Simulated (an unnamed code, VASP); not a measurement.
**MgO (Periclase) in two plane-wave programs**

One calculation is typed for both programs; each brings its own data sets and cutoff. How far apart do they land? The cell is taken from a series of VASP runs on this material, whose earlier steps may have relaxed, scaled or displaced it; both programs get it as it stands.

Calculated with the unnamed code; plane waves, with VASP 6.6.1 beside it; relaxation of cell and atoms at PBEsol with D3(BJ) and zone-centre phonons at PBEsol with D3(BJ).

### 1. Starting point

The structure is cubic, space group Fm-3m (No. 225). Conventional cell: a = 4.172 Å, b = 4.172 Å, c = 4.172 Å, α = 90.00°, β = 90.00°, γ = 90.00°. Nearest to Mg lie 6 O at 2.09 Å. Nearest to O lie 6 Mg at 2.09 Å. Farther neighbours and most contacts between anions are not listed.

As a file:

```xyz
2
Lattice="0.0000 2.0858 2.0858 2.0858 0.0000 2.0858 2.0858 2.0858 0.0000" Properties=species:S:1:pos:R:3 pbc="T T T"
Mg    0.0000    0.0000    0.0000
O     2.0858    2.0858    2.0858
```

### 2. VASP: relaxation of cell and atoms, PBEsol with D3(BJ)

The relaxed volume is the usual yardstick between codes: its relative difference is about their pressure difference at one cell divided by the bulk modulus.

Lines of VASP's logs that name or quote its potential files are left out.

File INCAR:

```
SYSTEM = MgO
PREC = Accurate
ENCUT = 520
EDIFF = 1E-06
NELM = 100
ISMEAR = 0
SIGMA = 0.05
LREAL = .FALSE.
ALGO = Normal
GGA = PS
IVDW = 12
NBANDS = 10
LORBIT = 11
LWAVE = .FALSE.
LCHARG = .FALSE.
KPAR = 2
IBRION = 2
NSW = 60
ISIF = 3
EDIFFG = -0.01
```

File POSCAR:

```
MgO
1.0
    0.0000000000      2.0858163861      2.0858163861
    2.0858163861      0.0000000000      2.0858163861
    2.0858163861      2.0858163861      0.0000000000
Mg O
1 1
Direct
    0.0000000000      0.0000000000      0.0000000000
    0.5000000000      0.5000000000      0.5000000000
```

File KPOINTS:

```
Automatic mesh
0
Gamma
11 11 11
0 0 0
```

PAW data sets: Mg and O (PBE family, release 64).

Command:

```console
mpirun -np 2 vasp_std
```

Numbers of over 12 decimals in the logs are rounded to 6 here.

Log:

```text
[banner, memory and clock lines left out]
running    2 mpi-ranks, on    1 nodes
 distrk:  each k-point on    1 cores,    2 groups
 distr:  one band on    1 cores,    1 groups

 POSCAR found type information on POSCAR MgO
 POSCAR found :  2 types and       2 ions
|                                                                             |
|               ----> ADVICE to this user running VASP <----                  |
|                                                                             |
|     You enforced a specific xc type in the INCAR file but a different       |
|     [... a line on the potential file left out ...]
|     I HOPE YOU KNOW WHAT YOU ARE DOING!                                     |
|                                                                             |

 LDA part: xc-table for (Slater+PW92), standard interpolation
 POSCAR, INCAR and KPOINTS ok, starting setup
 FFT: planning ... GRIDC
 FFT: planning ... GRID_SOFT
 FFT: planning ... GRID
 WAVECAR not read
 entering main loop
       N       E                     dE             d eps       ncg     rms          rms(c)
DAV:   1     0.125305754007E+02    0.12531E+02   -0.46675E+03  1280   0.714E+02
DAV:   2    -0.133488333882E+02   -0.25879E+02   -0.25454E+02  1276   0.139E+02
DAV:   3    -0.138969964477E+02   -0.54816E+00   -0.54772E+00  1294   0.182E+01
DAV:   4    -0.138983944659E+02   -0.13980E-02   -0.13980E-02  1248   0.102E+00
DAV:   5    -0.138983986822E+02   -0.42164E-05   -0.42164E-05  1260   0.544E-02    0.670E+00
DAV:   6    -0.125405808928E+02    0.13578E+01   -0.77070E+00  1144   0.166E+01    0.216E+00
DAV:   7    -0.125179561784E+02    0.22625E-01   -0.39818E-02  1194   0.204E+00    0.129E+00
DAV:   8    -0.125049419461E+02    0.13014E-01   -0.20427E-02  1138   0.180E+00    0.185E-01
DAV:   9    -0.125047780021E+02    0.16394E-03   -0.18982E-04  1282   0.107E-01    0.127E-01
DAV:  10    -0.125047266888E+02    0.51313E-04   -0.34283E-04  1206   0.149E-01    0.518E-03
DAV:  11    -0.125047277526E+02   -0.10638E-05   -0.43222E-06  1184   0.153E-02    0.309E-03
DAV:  12    -0.125047281652E+02   -0.41256E-06   -0.95454E-08   608   0.359E-03
   1 F= -.13018653E+02 E0= -.13018653E+02  d E =-.130187E+02
 curvature:   0.00 expect dE= 0.000E+00 dE for cont linesearch  0.000E+00
 trial: gam= 0.00000 g(F)=  0.286E-66 g(S)=  0.398E-07 ort = 0.000E+00 (trialstep = 0.100E+01)
 search vector abs. value=  0.399E-07
 reached required accuracy - stopping structural energy minimisation
```

Hardware: 2 MPI ranks of AMD EPYC 7R43 (Zen 3), shared host.

From OUTCAR (step 2):

```text
ion  position               nearest neighbor table
   1  0.000  0.000  0.000-   2 2.09   2 2.09   2 2.09   2 2.09   2 2.09   2 2.09
   2  0.500  0.500  0.500-   1 2.09   1 2.09   1 2.09   1 2.09   1 2.09   1 2.09

  LATTYP: Found a face centered cubic cell.
 ALAT       =     4.1716327722

 Subroutine GETGRP returns: Found 48 space group operations
 (whereof 48 operations were pure point group operations)

The static configuration has the point symmetry O_h .

 Found     56 irreducible k-points:

   k-points           NKPTS =     56   k-points in BZ     NKDIM =     56   number of bands    NBANDS=     10

   dimension x,y,z NGX =    24 NGY =   24 NGZ =   24
   dimension x,y,z NGXF=    48 NGYF=   48 NGZF=   48

   ENCUT  =  520.0 eV  38.22 Ry    6.18 a.u.   5.48  5.48  5.48*2*pi/ulx,y,z

   NELECT =       8.0000    total number of electrons

 k-points in reciprocal lattice and weights: Automatic mesh
   0.00000000  0.00000000  0.00000000       0.001
   0.09090909  0.00000000  0.00000000       0.006
   0.18181818  0.00000000  0.00000000       0.006
   0.27272727  0.00000000  0.00000000       0.006
   0.36363636  0.00000000  0.00000000       0.006
   0.45454545  0.00000000  0.00000000       0.006
   0.09090909  0.09090909  0.00000000       0.005
   0.18181818  0.09090909  0.00000000       0.018
   0.27272727  0.09090909  0.00000000       0.018
[...]
-0.36363636  0.45454545  0.18181818       0.018
  -0.27272727  0.45454545  0.18181818       0.018

 average (electrostatic) potential at core
       1 -34.3481       2 -69.3449

 E-fermi :   3.5825

 k-point     1 :       0.0000    0.0000    0.0000
  band No.  band energies     occupation
      1     -14.0710      2.00000
      2       3.2879      2.00000
      3       3.2880      2.00000
      4       3.2880      2.00000
      5       8.2068      0.00000
      6      19.0801      0.00000
      7      19.0801      0.00000
      8      19.0801      0.00000
      9      22.9993      0.00000
    ...

 k-point     2 :       0.0909    0.0000    0.0000
  band No.  band energies     occupation
      1     -13.9768      2.00000
      2       2.7230      2.00000
      3       3.2278      2.00000
      4       3.2278      2.00000
      5       8.7409      0.00000
      6      17.9704      0.00000
      7      19.2913      0.00000
      8      19.2913      0.00000
      9      24.3210      0.00000
    ...

 k-point     3 :       0.1818    0.0000    0.0000
  band No.  band energies     occupation
      1     -13.7135      2.00000
      2       1.5149      2.00000
      3       3.0710      2.00000
      4       3.0710      2.00000
      5       9.8132      0.00000
      6      16.5300      0.00000
      7      19.7713      0.00000
      8      19.7713      0.00000
      9      23.6095      0.00000
    ...

 Edisp (eV)   -0.51392

  Total       0.00074     0.00074     0.00074    -0.00000     0.00000    -0.00000
  in kB       0.06551     0.06551     0.06551    -0.00000     0.00000    -0.00000
  external pressure =        0.07 kB  Pullay stress =        0.00 kB

  energy-cutoff  :      520.00
  volume of cell :       18.15
      direct lattice vectors                 reciprocal lattice vectors
     0.000000000  2.085816386  2.085816386    -0.239714293  0.239714293  0.239714293
     2.085816386  0.000000000  2.085816386     0.239714293 -0.239714293  0.239714293
     2.085816386  2.085816386  0.000000000     0.239714293  0.239714293 -0.239714293

 POSITION                                       TOTAL-FORCE (eV/Angst)
 -----------------------------------------------------------------------------------
      0.00000      0.00000      0.00000         0.000000      0.000000      0.000000
      2.08582      2.08582      2.08582         0.000000     -0.000000     -0.000000
 -----------------------------------------------------------------------------------
    total drift:                               -0.000000     -0.000000      0.000000

  FREE ENERGIE OF THE ION-ELECTRON SYSTEM (eV)
  ---------------------------------------------------
  free  energy   TOTEN  =       -13.0186525484 eV

  energy  without entropy=      -13.0186525484  energy(sigma->0) =      -13.01865255

 reached required accuracy - stopping structural energy minimisation

 total charge
# of ion       s       p       d       tot
------------------------------------------
    1        0.154   0.191   0.086   0.431
    2        1.538   3.558   0.000   5.096
--------------------------------------------------
tot          1.692   3.749   0.086   5.527

[... 3 further parts left out ...]
```

### 3. The unnamed code: relaxation of cell and atoms, PBEsol with D3(BJ)

The unnamed code runs on its default PAW (the set named soft_2) files.

The same cell, functional, mesh and smearing now go to the unnamed code, which takes its cutoff from its data sets.

File input.yaml:

```yaml
crystal:
  lattice:
    - [0.0, 2.0858163861, 2.0858163861]
    - [2.0858163861, 0.0, 2.0858163861]
    - [2.0858163861, 2.0858163861, 0.0]
  atoms:
    - { symbol: Mg, position: [0.0, 0.0, 0.0] }
    - { symbol: O, position: [0.5, 0.5, 0.5] }
hamiltonian:
  xc: pbesol
  pseudopotentials: { kind: paw }
  dispersion: d3bj
kpoints:
  mp_grid: { grid: [11, 11, 11] }
scf:
  occupations: { method: gaussian, width: 0.05 }
relax:
  f_tol: 0.01
  max_steps: 60
  cell: { stress_tol: 0.05 }
output:
  forces: true
  stress: true
```

Command:

```console
dft run input.yaml --threads 4 --pin off --max-ram 9216MiB --backend cpu --events-out ev --progress --plain --runs-dir out
```

Log:

```text
Engine: dft, aarch64-unknown-linux-gnu
Pseudopotentials: kind: paw
Pseudopotential: Mg, paw, valence charge 10, recommended cutoff 420 eV (normal), Mg.paw
Pseudopotential: O, paw, valence charge 6, recommended cutoff 420 eV (normal), O.paw
Functional definition: PBEsol
  exchange = pbesol_x
  correlation = pbesol_c
Crystal: 2 atoms, lattice volume = 18.149 Å³
Basis set: ecut = 420 eV, 339 PW (Γ), exchange–correlation on 40×40×40 points (8 copies of the dense FFT grid, shifted against one another)
Bands: 12, of which v1, the nominal top of the filled ones, is band 8 counted from 1 (7 counted from 0)
Symmetry: 48 space group operations
Space group: Fm-3m (ITA 225), of the structure as read, at distance tolerance 2.6e-5 Å
k-points: 56 of 1331
Non-local potential: Mg, projectors of the file, l = 0: 3, l = 1: 2, l = 2: 1
Non-local potential: O, projectors of the file, l = 0: 2, l = 1: 2, l = 2: 1
PAW form: soft (Blöchl's): semilocal exchange-correlation on the pseudo side does not see the compensation charge
PAW frozen core: Mg, regenerated for the run's functional, and the local potential with it (the file was generated under x = pbe(κ = 0.804, μ = 0.219515), c = pbe(β = 0.066725))
PAW frozen core: O, regenerated for the run's functional, and the local potential with it (the file was generated under x = pbe(κ = 0.804, μ = 0.219515), c = pbe(β = 0.066725))
PAW one-centre angular grid: Mg, 110 points (default); XC on 64 Gauss nodes
PAW one-centre angular grid: O, 110 points (default); XC on 64 Gauss nodes
Initial density: superposition of atomic densities (neutral atoms: chi_scale 0, normalization atom), corrected by the library's trained network
Initial wavefunctions: pseudopotential atomic-orbital guess
Functional: x = pbesol(κ = 0.804, μ = 0.123457), c = pbesol(β = 0.046)
SCF iter   1: F=—  HF=-2476.386570 eV  |F-HF|=—  |Δ(HF+E_count)|=         —  Δρ=1.50e-2  dr2=3.23e-2  ethr=1.77e-3  ⟨swp⟩=5.5  Hψ=3846  notcnv=0
preconditioner: auto → none  [insulator: Δε(μ)=4.791 eV  Ē_g=18.622 eV  σ=0.050 eV  W_gap=1.00  n_scr=8 (ndim 8)  ℏωp=24.7 eV  f_vac=0.000  D(μ)=0.00/eV (n_scr^D=0)  ε∞_Penn≈2.8]
SCF iter   2: F=—  HF=-2476.377580 eV  |F-HF|=—  |Δ(HF+E_count)|=   8.99e-3  Δρ=4.21e-3  dr2=3.12e-3  ethr=2.02e-4  ⟨swp⟩=2.0  Hψ=1322  notcnv=0
SCF iter   3: F=—  HF=-2476.376775 eV  |F-HF|=—  |Δ(HF+E_count)|=   8.05e-4  Δρ=6.86e-4  dr2=4.42e-5  ethr=1.95e-5  ⟨swp⟩=2.0  Hψ=883  notcnv=0
SCF iter   4: F=—  HF=-2476.376756 eV  |F-HF|=—  |Δ(HF+E_count)|=   1.89e-5  Δρ=9.21e-5  dr2=6.68e-7  ethr=2.76e-7  ⟨swp⟩=2.4  Hψ=1041  notcnv=0
iter 5 did not close the SCF: its close was put off for the readings that it lacked (scf_convergence_deferred on its scf_iter line)
SCF iter   5: F=-2476.376756 eV  HF=-2476.376756 eV  |F-HF|=4.34e-8  |Δ(HF+E_count)|=   4.76e-7  Δρ=2.56e-5  dr2=5.22e-8  ethr=4.18e-9  ⟨swp⟩=2.8  Hψ=1120  notcnv=0
SCF iter   6: F=-2476.376756 eV  HF=-2476.376756 eV  |F-HF|=2.46e-10  |Δ(HF+E_count)|=   1.58e-8  Δρ=2.29e-6  dr2=3.39e-10  ethr=3.26e-10  ⟨swp⟩=2.0  Hψ=2337  notcnv=0
SCF 1 converged in 6 iterations: F = -2476.376756 eV  dr2 = 3.39e-10
  greatest PAW one-centre occupation: 1.000 electrons in one spin orbital (limit 2), on the Mg atom at site 0 (counted from 0), in its partial waves of l = 0
relax step   1: F+E_penalty+E_count = -2476.37675577 eV  Δ(F+E_penalty+E_count) = +0.000e0 eV  max|allowed force component| = 6.064e-30 eV/Å  Δτ_max = 0.0000 Å  P = +0.461 GPa  Ω = 18.149 Å³  (6 SCF iters, dr2 threshold 1.00e-7 eV, accepted)
[...]
relax step   2: F+E_penalty+E_count = -2476.37671783 eV  Δ(F+E_penalty+E_count) = +3.793e-5 eV  max|allowed force component| = 7.050e-30 eV/Å  Δτ_max = 0.0000 Å  P = +0.266 GPa  Ω = 18.169 Å³  energy of the carried Pulay correction = -8.338e-5 eV  (6 SCF iters, dr2 threshold 2.00e-7 eV, accepted)
[...]
relax step   3: F+E_penalty+E_count = -2476.37662664 eV  Δ(F+E_penalty+E_count) = +9.120e-5 eV  max|allowed force component| = 5.358e-30 eV/Å  Δτ_max = 0.0000 Å  P = +0.001 GPa  Ω = 18.197 Å³  energy of the carried Pulay correction = -1.974e-4 eV  (6 SCF iters, dr2 threshold 1.77e-7 eV, accepted)
[...]
relax step   4: F+E_penalty+E_count = -2476.37676106 eV  Δ(F+E_penalty+E_count) = -1.344e-4 eV  max|allowed force component| = 7.083e-30 eV/Å  Δτ_max = 0.0000 Å  P = +0.021 GPa  Ω = 18.197 Å³  stress off target by 2.10e-2 GPa  SCF on the basis re-selected at this cell (its energy is not comparable with the rows above)  (8 SCF iters)
basis re-selected at this cell: Δ(F+E_penalty+E_count) = -1.344e-4 eV, ΔP = +0.020 GPa vs the last step (what re-selecting the basis moved, of the pressure what is left beyond the Pulay correction that the steps carried, after the strain that the cell walked since its last selection, with what the two solves' SCF thresholds leave and, on support functions, any second-order correction that the steps lacked; it is no m [...]
SCF converged after 8 iterations
Free energy (F): -2476.376761 eV
Harris-Foulkes:  -2476.376761 eV  (|F-HF|=0.00e0)
Internal energy: -2476.376761 eV  (E = F + TS)
E sigma→0 (E₀):  -2476.376761 eV
Fermi energy:    10.790633 eV
--- Per-component energies (eV) ---
  E_band       = -286.578480
  E_kinetic    = 255.772458
  E_local      = -1584.343503  (includes V_loc(G=0)·N_el)
  E_nonlocal   = 143.800017
  E_hartree    = 546.751654
  E_xc         = -104.177496
  E_vxc        = -134.248923  (∫ρ·V_xc dr)
  E_paw        = -433.033767  (= ΣΔE_a)
  E_vpaw       = -61.064414  (= ΣTr[D̂ρ^β])
  E_aug_tail   = 0.002576  (compensation charges beyond the density's cutoff)
  E_ewald      = -1300.730158
  E_disp       = -0.512692  (pairwise vdW)
  E_core_change = 0.094150  (= ΣΔE_core)
  E_smearing   = -0.000000  (= −TS)
  E_closure    = -0.000000  (closes the sum)
  Σ components = -2476.376761   (vs F -2476.376761, Δ=0.00e0)
--- Forces (eV/Å), atoms counted from 1 ---
  atom   1  Mg    -0.00000000     0.00000000    -0.00000000
  atom   2  O      0.00000000    -0.00000000    -0.00000000
  max |Σ_I F_I| component: 1.32e-29 eV/Å
--- Stress (GPa, compression-positive) ---
        0.021032      -0.000000      -0.000000
       -0.000000       0.021032      -0.000000
       -0.000000      -0.000000       0.021032
  P = ⅓ Tr σ = 0.0210 GPa (0.210 kbar)
--- Relaxed structure (3 steps of the walk, 3 accepted, 1 SCFs on fresh bases) ---
  F+E_penalty+E_count = -2476.37676106 eV   max|allowed force component| = 7.083e-30 eV/Å   (the final SCF, on the basis selected at the relaxed cell)
  cell:  # Å, volume = 18.1967 Å³
    - [0, 2.087632, 2.087632]
    - [2.087632, 0, 2.087632]
    - [2.087632, 2.087632, 0]
  atoms:
    - { symbol: Mg, position: [0, 0, 0] }
    - { symbol: O, position: [0.5, 0.5, 0.5] }
```

Elapsed: 1 s, on 4 threads of Arm Neoverse V2, shared host; peak memory 0.27 GiB.

### 4. Comparison

Known differences besides the potentials themselves: both relaxations stop at a tolerance, which leaves soft axes loose, and VASP keeps its plane-wave basis; the data sets hold 16 valence electrons in the unnamed code (default PAW (the set named soft_2) files) and 8 in VASP; the cutoff is 420 eV in the unnamed code and 520 eV in VASP; the unnamed code makes its cores anew for this functional, VASP keeps those of its PBE data sets; VASP leaves aspherical gradient terms in its spheres out (LASPH is not set), the unnamed code keeps them; the unnamed code adds a Pulay correction to the stress that steers its cell, VASP none. Total energies have different zeros and are not compared.

Compared:

```
                                         quantity  unnamed  VASP  difference
                                      volume (Å³)   18.20  18.15     +0.26 %
edge a after relaxation, in the typed setting (Å)   2.952  2.950     +0.09 %
```

The walks stopped with 0.02 GPa left in the unnamed code and 0.01 GPa in VASP; each walk ends within a tolerance, so the volume difference is uncertain by about these residues over the bulk modulus, most in soft cells.

[end of part 1 of 2]

[Lines on the potential files, build, host, timing and source positions are cut from VASP's logs without a mark.]

[Logs are printed without paths, hosts, clocks, repeated set-up lines and the standing remarks that a program may print on its own settings, such as how far it seeks lower states.]

[Hosts, paths, dates, database ids (printed as entryN), source tags and the programs' standing remarks are cut or masked in the printed files.]
